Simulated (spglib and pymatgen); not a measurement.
The cell below is in an arbitrary setting: basis, origin, orientation and order of atoms are not standard.

```
Cs2CdFe(CN)6
1.0
    5.39526     0.00000     5.39526
   10.79052     5.39526     5.39526
    0.00000     0.00000    10.79052
C Cd Cs Fe N
6 1 2 1 6
Direct
  0.54310   0.59639   0.15674
  0.58962   0.24755   0.80790
  0.24078   0.24755   0.80790
  0.89194   0.24755   0.15674
  0.24078   0.24755   0.15674
  0.93846   0.89871   0.80790
  0.24078   0.24755   0.48232
  0.74078   0.74755   0.23232
  0.74078   0.74755   0.73232
  0.24078   0.24755   0.98232
  0.67306   0.24755   0.26618
  0.24078   0.24755   0.26618
  0.10534   0.81527   0.26618
  0.37622   0.67983   0.69846
  0.80850   0.24755   0.69846
  0.24078   0.24755   0.69846
```

Q: What is the symmetry of this crystal? Give space group, standard cell and sites.

A: Cubic, point group m-3m, Pearson symbol cF64; the primitive cell holds 16 atoms. Sites, in one of the equivalent choices of origin:

Space group Fm-3m (No. 225); a = b = c = 10.791 Å, α = β = γ = 90.00°

| atom | site | symmetry | x | y | z |
|---|---|---|---|---|---|
| Cs | 8c | -43m | 0.2500 | 0.2500 | 0.2500 |
| Cd | 4b | m-3m | 0.5000 | 0.5000 | 0.5000 |
| Fe | 4a | m-3m | 0.0000 | 0.0000 | 0.0000 |
| C | 24e | 4m.m | 0.0000 | 0.0000 | 0.1744 |
| N | 24e | 4m.m | 0.0000 | 0.0000 | 0.2839 |

The structure is the DFT-relaxed one (GGA, GGA+U or r2SCAN) of Materials Project entry mp-1188970. Analysis: spglib and pymatgen, 0.01 Å.
